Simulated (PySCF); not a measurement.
Method: PySCF with B3LYP-D3(BJ)/def2-SVP. All species are isolated molecules in the gas phase. One relaxed conformer stands for a flexible species; it need not be the lowest. B3LYP has the VWN-RPA correlation part, as in Gaussian. Delta-SCF ions had no search for a lower state. 

Reference species (SMILES): `FC(c1ccc(cc1)C(F)(F)F)(F)F` (neutral, multiplicity 1).

| Quantity | Result |
|---|---|
| vertical ionisation energy (Delta-SCF) | 10.15 eV |
| LUMO | -1.72 eV |
| HOMO | -7.99 eV |

Changed species: `Oc1ccc(O)cc1` (H–O–C–C torsion 0°, C–C–O–H torsion -180°) (X = hydroxy; the reference has X = trifluoromethyl).

Q: Predict the effect on the vertical ionisation energy (Delta-SCF), LUMO and HOMO.

A: the vertical ionisation energy (Delta-SCF) falls by 2.41 eV, to 7.74 eV; the LUMO rises by 1.38 eV, to -0.34 eV; the HOMO rises by 2.42 eV, to -5.57 eV.
